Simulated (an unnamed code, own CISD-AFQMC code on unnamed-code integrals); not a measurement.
C2H3NSi, SMILES `N#C[C][SiH3]` (lower triplet) (charge 0, multiplicity 3). This triplet lies 0.96 eV below the relaxed singlet at the level B3LYP/cc-pVTZ // PBE0-D3(BJ)/def2-TZVP (unnamed code).

Cartesian coordinates (Å):
```xyz
7

N      3.1036    -0.7589     0.1075
C      1.9444    -0.4757     0.0704
C      0.6766    -0.1660     0.0297
Si    -1.0864     0.2657    -0.0385
H     -1.6045     0.3632     1.3478
H     -1.8055    -0.7965    -0.7832
H     -1.2284     1.5681    -0.7338
```
Charge 0, spin multiplicity 3.

Frozen-core correlation energies in cc-pVDZ at a geometry from PBE0-D3(BJ)/def2-TZVP, on an HF energy of -420.80388 Ha (<S^2> = 2.34). Wave-function levels are from the unnamed code, the walk from an own CISD-AFQMC code on the unnamed code integrals (time step 0.005/Ha, trial state from CCSD amplitudes, largest double 0.05).

| level | correlation energy (mHa) |
|---|---|
| MP2 | -417.5 |
| CCSD | -483.8 |
| CCSD(T) | -501.9 |

Problem. What correlation energy does phaseless AFQMC give, and where does it lie among these levels?

Solution. -504.2 ± 0.4 mHa (one standard error). AFQMC minus each level: MP2 -86.8 mHa, CCSD -20.4 mHa, CCSD(T) -2.4 mHa. The trial state is poor here (a large double or spin contamination), so the constraint can bias the walk beyond its error bar.
